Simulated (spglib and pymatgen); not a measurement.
This cell was written in a non-standard basis with a shifted origin.

```
CELL_PARAMETERS angstrom
      7.93652     0.00000     0.00000
      7.93652     4.20519     0.00000
      7.86298    -4.20519    13.49682
ATOMIC_POSITIONS crystal
  Br 0.63375 0.95262 0.17720
  Br 0.60862 0.40595 0.13053
  Br 0.91479 0.65601 0.38059
  Br 0.51293 0.60522 0.32980
  Br 0.73618 0.54577 0.77035
  Br 0.71105 0.99910 0.72368
  Br 0.83187 0.34650 0.57108
  Br 0.63555 0.21445 0.93903
  Br 0.70925 0.73727 0.96185
  Br 0.43001 0.29571 0.52029
  Pr 0.52352 0.88560 0.61018
  Pr 0.31661 0.56686 0.79144
  Pr 0.82128 0.06612 0.29070
  Pr 0.02819 0.38486 0.10944
```

Reduce this cell to its standard setting and name the space group.

Monoclinic, point group 2/m, Pearson symbol mP14; the primitive cell holds 14 atoms. Sites, in one of the equivalent choices of origin:

Space group P2₁/m (No. 11); a = 7.937 Å, b = 4.205 Å, c = 13.497 Å, α = γ = 90.00°, β = 90.31°

```
atom  site  symmetry       x       y       z
----  ----  --------  ------  ------  ------
Pr      2e         m  0.0794  0.2500  0.8403
Pr      2e         m  0.5762  0.2500  0.3410
Br      2e         m  0.3351  0.7500  0.2732
Br      2e         m  0.1473  0.2500  0.0698
Br      2e         m  0.3097  0.2500  0.5114
Br      2e         m  0.0464  0.7500  0.6801
Br      2e         m  0.6508  0.2500  0.1206
```

The structure is the DFT-relaxed one (GGA, GGA+U or r2SCAN) of Materials Project entry mp-23169. By spglib and pymatgen, symprec 0.01 Å.
